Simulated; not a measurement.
Species: sum formula ZnNH₂F (charge 0, singlet). 
Coordinates optimised at B3LYP-D3(BJ)/def2-TZVP:
SMILES: [NH2][Zn][F]
```xyz
5

Zn    -0.0012     0.0264    -0.0189
F      0.6678     1.2832    -1.0449
N     -0.5468    -1.3318     1.0593
H     -1.1867    -1.9848     0.6234
H     -0.9606    -1.0348     1.9346
```
Charge 0, spin multiplicity 1.

CCSD(T) with the program in growing basis sets, 26 correlated electrons. Correlated levels leave the core frozen unless marked. Open shells are spin-unrestricted. No spin-orbit coupling. Frozen are the shells of the preceding noble gas and the d and f shells that filled before the atom's block. Non-relativistic. Costs are ratios of core time to the smallest set, on shared machines of one kind, and rough; they hold the program's checks for lower states.

```json
[
 {"basis": "def2-SVPD", "functions": "93", "cost over smallest": "1×", "E(corr) (Eh)": "-0.7098", "electronic atomisation energy (kcal/mol)": "331.0"},
 {"basis": "def2-TZVPPD", "functions": "178", "cost over smallest": "7×", "E(corr) (Eh)": "?", "electronic atomisation energy (kcal/mol)": "?"}
]
```

Task: What does the step to def2-TZVPPD buy, and how does its cost grow by formal scaling?

Result: Formally CCSD grows as o²v⁴ and (T) as o³v⁴; with o = 13 and v going from 69 to 154 both grow 25-fold in the last step, while integrals and the mean field grow more slowly. That step adds 265.6 mEh of correlation energy and -2.1 kcal/mol to the atomisation energy. Row: E(corr) (Eh) -0.9754, electronic atomisation energy (kcal/mol) 328.9.
